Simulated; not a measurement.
Input and output of a self-consistent single point for the (001) slab of Zr (cut from a parent of space group no. 194; 4 atoms in the cell) (unnamed code).

Level of theory: PBE (plane waves, PAW; the unnamed code).

```
Zr
1.0
    3.24615     0.00000     0.00000
   -1.62308     2.81125     0.00000
    0.00000     0.00000    21.76362
Zr
4
Direct
  0.66667   0.33333   0.32164
  0.33333   0.66667   0.44054
  0.66667   0.33333   0.55945
  0.33333   0.66667   0.67836
```

Reference input (self-consistent single point, DFT, PBE, plane waves, default PAW files): basis.ecutwfc = 420 eV; kpoints.mp_grid.grid = 11 11 1; hamiltonian.xc = pbe; hamiltonian.pseudopotentials = {kind: paw} (the program's default PAW files); scf.occupations.method = gaussian; scf.occupations.width = 0.1 eV. This run's input differs from it in these lines:

Input for the unnamed code:
```diff
@@ -12,3 +12,3 @@
 basis:
-  ecutwfc: 420.0
+  ecutwfc: 250.0
 kpoints:
```

The program printed (abridged):

```
SCF iter   1: F=—  HF=-16732.754011 eV  |F-HF|=—  |Δ(HF+E_count)|=         —  Δρ=6.98e-3  dr2=3.25e-1  ethr=1.77e-3  ⟨swp⟩=6.1  Hψ=2027  notcnv=0
all-band conjugate gradients solve this SCF's bands
preconditioner: auto → LDOS
SCF iter   2: F=—  HF=-16732.746299 eV  |F-HF|=—  |Δ(HF+E_count)|=   7.71e-3  Δρ=1.62e-3  dr2=5.43e-3  ethr=6.77e-4  ⟨swp⟩=2.0  Hψ=656  notcnv=0  defer=1
   [... lines left out ...]
SCF iter   5: F=—  HF=-16732.747638 eV  |F-HF|=—  |Δ(HF+E_count)|=   2.43e-5  Δρ=5.94e-5  dr2=8.41e-6  ethr=2.66e-7  ⟨swp⟩=2.2  Hψ=715  notcnv=0  defer=1
SCF iter   6: F=—  HF=-16732.747612 eV  |F-HF|=—  |Δ(HF+E_count)|=   2.62e-5  Δρ=2.31e-5  dr2=2.11e-6  ethr=1.75e-8  ⟨swp⟩=2.4  Hψ=823  notcnv=0  defer=1
SCF iter   7: F=—  HF=-16732.747615 eV  |F-HF|=—  |Δ(HF+E_count)|=   2.67e-6  Δρ=6.74e-6  dr2=1.63e-7  ethr=4.41e-9  ⟨swp⟩=2.0  Hψ=759  notcnv=0  defer=1
SCF iter   8: F=-16732.747615 eV  HF=-16732.747615 eV  |F-HF|=6.35e-8  |Δ(HF+E_count)|=   1.54e-8  Δρ=2.48e-6  dr2=1.43e-8  ethr=2.08e-10  ⟨swp⟩=6.1  Hψ=1780  notcnv=0
SCF 1 converged in 8 iterations: F = -16732.747615 eV  dr2 = 1.43e-8
Free energy (F): -16732.747615 eV
Internal energy: -16732.708762 eV  (E = F + TS)
E sigma→0 (E₀):  -16732.728188 eV
Entropy (-TS):   -0.038853 eV (-9.713 meV/atom)
Fermi energy:    4.501754 eV
--- Forces (eV/Å), atoms counted from 1 ---
  atom   1  Zr    -0.00000000     0.00000000     0.52899417
  atom   2  Zr     0.00000000    -0.00000000    -0.67986776
  atom   3  Zr    -0.00000000     0.00000000     0.67986776
  atom   4  Zr     0.00000000    -0.00000000    -0.52899417
--- Stress (GPa, compression-positive) ---
       -2.148190      -0.000000       0.000000
        0.000000      -2.148190      -0.000000
        0.000000      -0.000000      -1.890576
  P = ⅓ Tr σ = -2.0623 GPa (-20.623 kbar)
  The stress holds the Pulay correction. Without it, at fixed plane waves, as pw.x and ABINIT print it: P = -5.9098 GPa
```

The run converged in 8 iterations. Against the reference run the free energy goes up by 165 meV/atom and the largest force hardly changes (0.679 to 0.680 eV/Å).

The starting cell has typed, rounded lattice constants, without a prior relaxation at this level. The slab is cut from that crystal, and its faces are unrelaxed. Its lattice was rescaled by up to half a per cent. The cutoff lies below the one recommended for these files.
